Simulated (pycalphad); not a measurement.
An equivalent pycalphad script:

```python
from pycalphad import Database, equilibrium, calculate, variables as v
import numpy as np
db = Database('COST507.tdb')
comps = ['MN', 'CR', 'VA']
phases = ['BCC_A2', 'CBCC_A12', 'CR3MN5', 'CUB_A13', 'FCC_A1', 'HIGH_SIGMA', 'LIQUID', 'SIGMA']
eq = equilibrium(db, comps, phases, {v.X('CR'): 0.1143, v.T: np.arange(2400, 499, -40), v.P: 101325, v.N: 1}, output=['HM', 'SM'])
```

CALPHAD calculation (pycalphad, COST 507 light-alloy database (1999)), 1 atm. No gas phase is included, though pure Mn would boil below 2400 K. The data set is of 1999 and partly superseded. Amounts are mole fractions of atoms. Diffusion is slow at the low end, where real alloys seldom reach equilibrium.

Results at three of the temperatures:

```
T = 1560.00 K, P = 101325 Pa, N = 1 mol of atoms
G = -94987 J/mol, H = 63217 J/mol, S = 101.41 J/(mol K)  (SER reference)
chemical potentials (J/mol): Mn -95606, Cr -90184
phase             fraction      x(Mn)      x(Cr)
LIQUID              1.0000     0.8857     0.1143
```

```
T = 1400.00 K, P = 101325 Pa, N = 1 mol of atoms
G = -80469 J/mol, H = 41881 J/mol, S = 87.39 J/(mol K)  (SER reference)
chemical potentials (J/mol): Mn -80422, Cr -80829
phase             fraction      x(Mn)      x(Cr)
BCC_A2              1.0000     0.8857     0.1143
```

```
T = 720.00 K, P = 101325 Pa, N = 1 mol of atoms
G = -31465 J/mol, H = 9896 J/mol, S = 57.45 J/(mol K)  (SER reference)
chemical potentials (J/mol): Mn -29920, Cr -43437
phase             fraction      x(Mn)      x(Cr)
CBCC_A12            0.7453     0.9228     0.0772
SIGMA               0.2547     0.7771     0.2229
```

Changes of the phase set, refined by bisection:

```csv
T (K),phases above,phases below
1551.2,liquid,bcc + liquid
1540.2,bcc + liquid,bcc
1307.6,bcc,bcc + β-Mn
1293.6,bcc + β-Mn,β-Mn + HIGH_SIGMA
1264.4,β-Mn + HIGH_SIGMA,β-Mn + SIGMA
1117.4,β-Mn + SIGMA,α-Mn + SIGMA
```

Database names, with the compositions (at.%) that they take in these runs: HIGH_SIGMA: Mn 82 Cr 18; SIGMA: Mn 76-81 Cr 19-24. BCC_A2 is bcc; CBCC_A12 is α-Mn.
